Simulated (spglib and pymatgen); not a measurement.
Total pair distribution g(r) of the ideal crystal, all pairs weighted alike, broadened by a Gaussian of σ = 0.08 Å:

(r (Å), g(r)): (1.4, 0.00); (1.5, 0.14); (1.6, 1.23); (1.7, 2.33); (1.8, 0.94); (1.9, 0.08); (2.0, 0.00); (2.1, 0.00); (2.2, 0.01); (2.3, 0.11); (2.4, 0.34); (2.5, 0.80); (2.6, 1.72); (2.7, 2.34); (2.8, 3.11); (2.9, 1.53); (3.0, 0.58); (3.1, 0.76); (3.2, 1.10); (3.3, 1.56); (3.4, 1.71); (3.5, 1.47); (3.6, 0.88); (3.7, 0.23); (3.8, 0.07); (3.9, 0.04); (4.0, 0.29); (4.1, 1.14); (4.2, 1.41); (4.3, 1.21); (4.4, 0.94); (4.5, 0.74); (4.6, 0.65); (4.7, 1.53); (4.8, 1.95); (4.9, 1.34); (5.0, 0.98); (5.1, 0.93); (5.2, 0.92); (5.3, 0.80); (5.4, 0.92); (5.5, 1.25); (5.6, 1.01); (5.7, 0.47); (5.8, 0.77); (5.9, 0.93); (6.0, 0.99)

Q: To which candidate does the pair distribution belong?
(A) Sr3Cr2O8, R-3m, hexagonal axes (No. 166), a = b = 5.5577 Å, c = 20.2222 Å, α = β = 90.00°, γ = 120.00°
(B) Sr4Bi2O, I4mm (No. 107), a = b = 5.0300 Å, c = 17.6522 Å, α = β = γ = 90.00°
(C) Sr4As2O, I4/mmm (No. 139), a = b = 4.8578 Å, c = 16.3489 Å, α = β = γ = 90.00°
(D) SrTiO3, I4/mcm (No. 140), a = b = 5.5223 Å, c = 7.8453 Å, α = β = γ = 90.00°

A: A, Sr3Cr2O8, R-3m, hexagonal axes (No. 166), a = b = 5.5577 Å, c = 20.2222 Å, α = β = 90.00°, γ = 120.00°

Other candidates: SrTiO3, DFT-relaxed, Materials Project mp-4651; Sr4Bi2O, DFT-relaxed, Materials Project mp-1218382; Sr4As2O, DFT-relaxed, Materials Project mp-8299.

Coordinates from mp-18833 of the Materials Project (computed, not measured). Worked out with spglib and pymatgen to 0.01 Å.
